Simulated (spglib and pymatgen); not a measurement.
Space group P-3 (No. 147); a = b = 5.542 Å, c = 7.577 Å, α = β = 90.00°, γ = 120.00°

```tsv
atom	site	symmetry	x	y	z
Rb	1b	-3..	0.0000	0.0000	0.5000
V	2d	3..	0.3333	0.6667	0.2295
Fe	1a	-3..	0.0000	0.0000	0.0000
Ag	2d	3..	0.6667	0.3333	0.2340
O	2d	3..	0.3333	0.6667	0.4526
O	6g	1	0.0765	0.3300	0.1567
```

The cell is strained by +2 % along [111]; perpendicular directions and fractional coordinates are kept.

Q: Give the symmetry of the changed crystal and its independent sites.

A: Triclinic, point group -1 (order 2, from 6), Pearson symbol aP14. Sites in one of the equivalent settings:

Space group P-1 (No. 2); a = b = 5.551 Å, c = 7.676 Å, α = β = 90.54°, γ = 119.65°

```json
[
 {"atom": "Rb", "site": "1b", "symmetry": "-1", "x": "0.0000", "y": "0.0000", "z": "0.5000"},
 {"atom": "V", "site": "2i", "symmetry": "1", "x": "0.3333", "y": "0.6667", "z": "0.2295"},
 {"atom": "Fe", "site": "1a", "symmetry": "-1", "x": "0.0000", "y": "0.0000", "z": "0.0000"},
 {"atom": "Ag", "site": "2i", "symmetry": "1", "x": "0.6667", "y": "0.3333", "z": "0.2340"},
 {"atom": "O", "site": "2i", "symmetry": "1", "x": "0.3333", "y": "0.6667", "z": "0.4526"},
 {"atom": "O", "site": "2i", "symmetry": "1", "x": "0.3300", "y": "0.0765", "z": "0.8433"},
 {"atom": "O", "site": "2i", "symmetry": "1", "x": "0.2535", "y": "0.3300", "z": "0.1567"},
 {"atom": "O", "site": "2i", "symmetry": "1", "x": "0.0765", "y": "0.7465", "z": "0.1567"}
]
```

Coordinates from mp-1103452 of the Materials Project (computed, not measured). By spglib and pymatgen, symprec 0.01 Å.
